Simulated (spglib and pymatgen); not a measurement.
```cif
data_Bi4O2S4
_chemical_formula_sum 'Bi4 S4 O2'
_space_group_name_H-M_alt 'P4/nmm :1'
_space_group_IT_number 129
_space_group_name_Hall 'P 4ab 2ab -1ab'
_cell_length_a 3.95410
_cell_length_b 3.95410
_cell_length_c 14.05058
_cell_angle_alpha 90.000
_cell_angle_beta 90.000
_cell_angle_gamma 90.000
loop_
_space_group_symop_operation_xyz
  'x, y, z'
  '-y+1/2, x+1/2, z'
  '-x, -y, z'
  'y+1/2, -x+1/2, z'
  'x+1/2, -y+1/2, -z'
  '-y, -x, -z'
  '-x+1/2, y+1/2, -z'
  'y, x, -z'
  '-x+1/2, -y+1/2, -z'
  'y, -x, -z'
  'x+1/2, y+1/2, -z'
  '-y, x, -z'
  '-x, y, z'
  'y+1/2, x+1/2, z'
  'x, -y, z'
  '-y+1/2, -x+1/2, z'
loop_
_atom_site_label
_atom_site_type_symbol
_atom_site_symmetry_multiplicity
_atom_site_Wyckoff_symbol
_atom_site_fract_x
_atom_site_fract_y
_atom_site_fract_z
_atom_site_occupancy
Bi1 Bi 2 c 0.50000 0.00000 0.13350 1
Bi2 Bi 2 c 0.00000 0.50000 0.41091 1
S1 S 2 c 0.00000 0.50000 0.10569 1
S2 S 2 c 0.50000 0.00000 0.31251 1
O1 O 2 b 0.50000 0.50000 0.50000 1
```

**Question.** What layers does a cut along (100) meet, and what is the surface unit cell?

**Answer.** Surface mesh 3.954 Å × 14.051 Å, angle 90.0°, area 55.56 Å². The stacking repeats (up to a lateral shift) every 3.954 Å. Layers (atoms within 0.1 Å grouped), per mesh:

| layer | height (Å) | atoms | gap to next (Å) |
|---|---|---|---|
| 1 | 0.00 | Bi2 O S2 | 1.98 |
| 2 | 1.98 | Bi2 O S2 | 1.98 |

The structure is the DFT-relaxed one (GGA, GGA+U or r2SCAN) of Materials Project entry mp-1078366. (spglib and pymatgen; tolerance 0.01 Å.)
